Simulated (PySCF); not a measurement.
Gas-phase reaction: 2 GaF + Br2 ⇌ 2 GaBr + 2 F

Computed with PySCF and rigid-rotor harmonic-oscillator thermochemistry at 1 bar. † marks an energy on the PBE0/def2-TZVP geometry and frequencies; other levels use their own. MP2 freezes the core. 6-31G* has spherical d functions here. Open shells (unrestricted): F (multiplicity 2); the rest are closed-shell singlets. Spin-orbit splitting is ignored; it lowers the true energy and changes the entropy of F. B3LYP is the form with VWN-RPA correlation. Br, Ga: all electrons, no relativistic terms. MP2 isn't extrapolated to the basis-set limit.

```tsv
level	ΔH°(298 K), kJ
B3LYP/6-31G*	___
B3LYP/def2-TZVP†	537
HF/def2-TZVP†	249
M06-2X/def2-TZVP†	533
MP2/def2-SVP†	___
PBE/def2-TZVP†	583
PBE0/def2-SVP†	___
PBE0/def2-TZVP	515
r2SCAN/def2-TZVP†	___
```

Question: Some entries are withheld; supply them.

Answer: 
- B3LYP/6-31G*, ΔH°(298 K), kJ: 528
- MP2/def2-SVP†, ΔH°(298 K), kJ: 514
- PBE0/def2-SVP†, ΔH°(298 K), kJ: 503
- r2SCAN/def2-TZVP†, ΔH°(298 K), kJ: 533
